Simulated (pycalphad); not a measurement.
# Effect of Cu content in Y-Cu

CALPHAD calculation (pycalphad, COST 507 light-alloy database (1999)), 1 atm. These are 1990s assessments: newer ones move some temperatures and phases. Phase fractions are per mole of atoms. Diffusion is slow at the low end, where real alloys seldom reach equilibrium.

```tsv
alloy	liquidus (K)	first solid	solidus (K)	phases at 550 K
Y-0.65Cu (at.%)	?	bcc	1070	?
Y-0.97Cu (at.%)	1777	bcc	1070	hcp 0.98, CUY 0.02
Y-1.3Cu (at.%)	1770	bcc	1070	hcp 0.97, CUY 0.03
Y-1.95Cu (at.%)	1757	bcc	1070	hcp 0.96, CUY 0.04
```

**Question.** Complete the blanks.

**Answer.** 
- Y-0.65Cu (at.%), liquidus (K): 1784
- Y-0.65Cu (at.%), phases at 550 K: hcp 0.99, CUY 0.01

Database names, with the compositions (at.%) that they take in these runs: CUY: Y 50 Cu 50.
